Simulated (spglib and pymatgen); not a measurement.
A powder of Tb₂Ga₃Cu is trigonal.

Simulated powder pattern, Co Kα, λ = 1.79026 Å (kinematic, ideal powder, no thermal factors, no anomalous dispersion; the 18 strongest lines at most, above 1 %, up to 2θ = 90°):

```csv
2θ (°),I/Imax (%)
27.54,19
31.09,4.2
40.07,100
48.70,55
52.15,8.7
56.86,2.9
59.04,6.0
64.83,25
66.35,5.7
74.12,3.1
78.07,2.5
79.95,15
82.65,3.9
85.10,25
86.49,3.0
```

Index the lines and give the lattice centring and cell parameters.

Centring P, a = b = 4.3422 Å, c = 7.2668 Å, α = β = 90.00°, γ = 120.00°. Lines: 27.54° (1 0 -1 0), 31.09° (1 0 -1 1)+(0 1 -1 1), 40.07° (1 0 -1 2)+(0 1 -1 2), 48.70° (1 1 -2 0), 52.15° (0 1 -1 3)+(1 0 -1 3), 56.86° (2 0 -2 0), 59.04° (0004), 64.83° (0 2 -2 2)+(2 0 -2 2), 66.35° (0 1 -1 4)+(1 0 -1 4), 74.12° (2 0 -2 3)+(0 2 -2 3), 78.07° (2 1 -3 0), 79.95° (1 1 -2 4), 82.65° (1 0 -1 5)+(0 1 -1 5), 85.10° (2 1 -3 2)+(1 2 -3 2), 86.49° (2 0 -2 4)+(0 2 -2 4). The structure behind the pattern has space group P3m1 (No. 156); the lines alone need not fix it.

Structure: Materials Project mp-1217694, relaxed with DFT. By spglib and pymatgen, symprec 0.01 Å.
